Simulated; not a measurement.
Habitual settings against a tight run: Sn2SeS (P1, 8 atoms in the cell)

Self-consistent single point.

```
CELL_PARAMETERS angstrom
      4.03850     0.00000     0.00000
      0.00000     4.65176     0.00000
      0.00000     0.00000    11.48963
ATOMIC_POSITIONS crystal
  Sn 0.99919 0.11496 0.61611
  Sn 0.99399 0.89568 0.12128
  Sn 0.49038 0.34693 0.37748
  Sn 0.49768 0.64740 0.87662
  Se 0.98330 0.75133 0.35131
  Se 0.00960 0.25122 0.85309
  S  0.51985 0.74668 0.65369
  S  0.50601 0.24579 0.15041
```

Method: PBEsol, PAW files made with PBE (plane waves).

Base settings: basis.ecutwfc = 420 eV; kpoints.mp_grid.grid = 5 5 2; hamiltonian.xc = pbesol; hamiltonian.pseudopotentials = {kind: paw} (the program's default PAW files); scf.occupations.method = fixed.

Tight run (finer mesh or higher cutoff; not a proven limit): basis.ecutwfc: 420 eV → 590 eV; kpoints.mp_grid.grid: 5 5 2 → 7 7 3; scf.convergence.dr2_threshold: default (1e-07 eV) → 1e-09 eV. It gave top of the valence band (on the code's own zero) 7.63 eV; gap on the k-point mesh 0.83 eV; pressure -1.42 GPa; largest force (vector length) 0.580 eV/Å.

Quick runs, as changes from the base:
- A: the base itself
- B: basis.ecutwfc: 420 eV → 295 eV; kpoints.mp_grid.grid: 5 5 2 → 4 4 4; scf.occupations.method: fixed → fermi_dirac; scf.occupations.width: default → 0.136 eV
- C: basis.ecutwfc: 420 eV → 210 eV; kpoints.mp_grid.grid: 5 5 2 → 2 2 2; scf.occupations.method: fixed → methfessel_paxton; kpoints.mp_grid.shift: default → 0.5 0.5 0.5; scf.occupations.width: default → 0.272 eV
- D: kpoints.mp_grid.grid: 5 5 2 → 4 4 4; scf.occupations.method: fixed → fermi_dirac; scf.occupations.width: default → 0.5 eV
- E: kpoints.mp_grid.grid: 5 5 2 → 2 2 2; hamiltonian.xc: pbesol → hse06 [HSE06]

Energies are extrapolated to zero smearing width, which holds to low order in the width alone.

Dashes: time of C, under 30 s; gap of D, left out as unsure on this mesh or at this smearing; energy of E, another energy zero; count of E, another kind of functional, whose work the count does not hold.

Gaps are read on each run's own mesh, which may miss the band edges.

† marks runs with another functional, U, potentials or spin treatment: their distance from the tight run is not a convergence error alone.

The count of work is k-points × plane waves × bands × iterations; it is no time. Core times come from one kind of shared machine and are given to one figure; runs under 30 s give none.

Pressures in the table are the program's without its Pulay estimate, at a fixed set of plane waves; the tight run's value above holds the estimate.

The starting cell comes from a database of computed structures (which also holds hypothetical and non-ambient phases and stackings), without a prior relaxation at this level. Its atoms were displaced at random from the sites of space group no. 26.

| run | energy less tight (meV/atom) | pressure less tight (GPa) | largest miss in a force vector (eV/Å) | gap on the mesh less tight (eV) | count of work / tight | core time / tight (rough) |
|---|---|---|---|---|---|---|
| A | 1.9 | 0.00 | 0.019 | 0.086 | 0.18 | 0.2 |
| B | 27.8 | -1.92 | 0.022 | 0.020 | 0.13 | 0.2 |
| C | 1689.6 | -58.47 | 0.525 | 1.120 | 0.0077 | – |
| D | 44.7 | 0.25 | 0.218 | – | 0.33 | 0.4 |
| E† | – | 1.80 | 0.662 | 0.400 | – | 0.9 |

Among the runs at the tight run's level, the energy misses run from 1.9 to 1689.6 meV/atom.

Left out of this page: 2 runs of the series outside the window shown, repeating another row's setting, or not comparable.

Keys are those of the program.
